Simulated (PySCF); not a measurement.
Series nitrenes, diatomics and small unsaturated species, computed as singlets and as triplets. All species are isolated molecules in the gas phase. One relaxed conformer stands for each flexible species; it need not be the lowest. Strings in code marks are SMILES.

These are B3LYP-D3(BJ)/def2-TZVP in PySCF values and carry that method's errors. All candidates: neutral, multiplicity 3. B3LYP has the VWN-RPA correlation part, as in Gaussian. 

```json
{
  "highest_occupied_spin_orbital": "-5.99 eV",
  "dipole_moment": "0.08 D"
}
```

**Question.** Which member has these values?
A. `S=S` (lower triplet)
B. `[NH]` (lower triplet)
C. `[SiH2]=[SiH2]` (excited triplet)
D. `[Al][Cl]` (excited triplet)

**Answer.** C, `[SiH2]=[SiH2]` (excited triplet). The others give `S=S` (lower triplet): -6.78 eV, 0.00 D; `[NH]` (lower triplet): -9.29 eV, 1.59 D; `[Al][Cl]` (excited triplet): -3.95 eV, 1.68 D
